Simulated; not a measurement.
Dissociation curve of PH, triplet.

Levels of theory: UHF/def2-TZVP; UMP2 = MP2 on UHF/def2-TZVP, frozen core; UCCSD = unnamed code with CCSD on UHF/def2-TZVP, frozen core; UCCSD(T) = CCSD(T) on UHF/def2-TZVP, frozen core; CASSCF(6,5)/def2-TZVP; MRCISD+Q = unnamed code with FIC MRCISD+Q on CASSCF(6,5)/def2-TZVP, frozen core; NEVPT2 = SC NEVPT2 on CASSCF(6,5)/def2-TZVP, frozen core; NEVPT4(SD) = unnamed code with FIC NEVPT4(SD) on CASSCF(6,5)/def2-TZVP, frozen core; UCCSDT = CCSDT on UHF/def2-TZVP, frozen core; UCCSDT(Q) = unnamed code with CCSDT(Q) on UHF/def2-TZVP, frozen core; UKS-B3LYP = unnamed code with unrestricted B3LYP/def2-TZVP; UKS-PBE0 = unrestricted PBE0/def2-TZVP run with an electronic-structure code; UKS-PBE = unrestricted PBE/def2-TZVP; FCI = unnamed code with full CI/def2-TZVP, frozen core.

All curves are set to zero at 1.43 Å and compared with full CI in the same basis at 1.43, 1.47, 1.52, 1.55, 1.67, 1.74, 1.91, 2.15, 2.36, 2.58, 2.85, 3.10, 3.51, 3.91, 4.29, 5.05, 5.61 Å.

### Question
Order the methods by the spread of their error (largest minus smallest) over these points.

### Answer
UCCSDT(Q) has the smallest spread and UHF the largest. In order (kJ/mol): UCCSDT(Q) 0.93, MRCISD+Q 1.79, UCCSDT 1.96, NEVPT4(SD) 4.33, UCCSD(T) 9.17, NEVPT2 14.48, UCCSD 14.86, UKS-PBE0 24.22, UKS-PBE 30.17, UKS-B3LYP 33.62, CASSCF(6,5) 37.12, UMP2 50.60, UHF 93.85.

Errors against full CI at some of the points (kJ/mol):

```
method       1.74 Å  2.15 Å  2.85 Å  3.51 Å  5.61 Å
-----------  ------  ------  ------  ------  ------
UCCSDT(Q)       0.0     0.0    -0.2    -0.1    -0.8
MRCISD+Q        0.5     0.4    -0.9    -1.2    -1.2
UCCSDT          0.1     0.6     0.8     0.0    -0.8
NEVPT4(SD)     -0.3    -1.6    -3.8    -4.3    -4.3
UCCSD(T)        0.7     4.6     5.1     0.2    -1.0
NEVPT2         -2.9    -7.7   -13.1   -14.2   -14.5
UCCSD           2.6    10.2     5.0    -1.2    -2.4
UKS-PBE0        2.7    18.4    21.5    20.7    21.1
UKS-PBE        -5.5     0.1    19.6    23.3    24.7
UKS-B3LYP       0.5    11.3    25.4    30.7    33.5
CASSCF(6,5)    -6.6   -18.1   -33.1   -36.5   -37.1
UMP2            7.9    30.9    -9.0   -18.3   -19.7
UHF            14.4     6.7   -57.4   -69.8   -71.9
```

The unrestricted determinant behind UHF, UMP2, UCCSD, UCCSD(T), UCCSDT, UCCSDT(Q) is spin-contaminated at 1.91 to 5.61 Å (<S²> up to 3.0, against 2.00 for a pure triplet). The unrestricted determinant behind UKS-B3LYP, UKS-PBE is spin-contaminated at 2.36 to 5.61 Å (<S²> up to 3.0, against 2.00 for a pure triplet). The unrestricted determinant behind UKS-PBE0 is spin-contaminated at 2.15 to 5.61 Å (<S²> up to 3.0, against 2.00 for a pure triplet).
